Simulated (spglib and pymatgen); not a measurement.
# Gd3MnAlS7 in P6₃

Space group P6₃ (No. 173); a = 9.8418 Å, b = 9.8418 Å, c = 6.1031 Å, α = 90.00°, β = 90.00°, γ = 120.00°

```tsv
atom	site	symmetry	x	y	z
Gd	6c	1	0.3775	0.2349	0.2377
Mn	2a	3..	0.0000	0.0000	0.0336
Al	2b	3..	0.3333	0.6667	0.1614
S	6c	1	0.0957	0.2418	0.3052
S	6c	1	0.0967	0.5792	0.0043
S	2b	3..	0.6667	0.3333	0.0283
```

Problem. Generate every atomic position in the conventional cell.

Solution. 24 atoms, in fractional coordinates:

```csv
atom,x,y,z
Gd,0.1426,0.3775,0.7377
Gd,0.2349,0.8574,0.7377
Gd,0.3775,0.2349,0.2377
Gd,0.6225,0.7651,0.7377
Gd,0.7651,0.1426,0.2377
Gd,0.8574,0.6225,0.2377
Mn,0.0000,0.0000,0.0336
Mn,0.0000,0.0000,0.5336
Al,0.3333,0.6667,0.1614
Al,0.6667,0.3333,0.6614
S,0.0957,0.2418,0.3052
S,0.1461,0.9043,0.3052
S,0.2418,0.1461,0.8052
S,0.7582,0.8539,0.3052
S,0.8539,0.0957,0.8052
S,0.9043,0.7582,0.8052
S,0.0967,0.5792,0.0043
S,0.4208,0.5175,0.0043
S,0.4825,0.9033,0.0043
S,0.5175,0.0967,0.5043
S,0.5792,0.4825,0.5043
S,0.9033,0.4208,0.5043
S,0.3333,0.6667,0.5283
S,0.6667,0.3333,0.0283
```

Structure: Materials Project mp-1191013, relaxed with DFT. (spglib and pymatgen; tolerance 0.01 Å.)
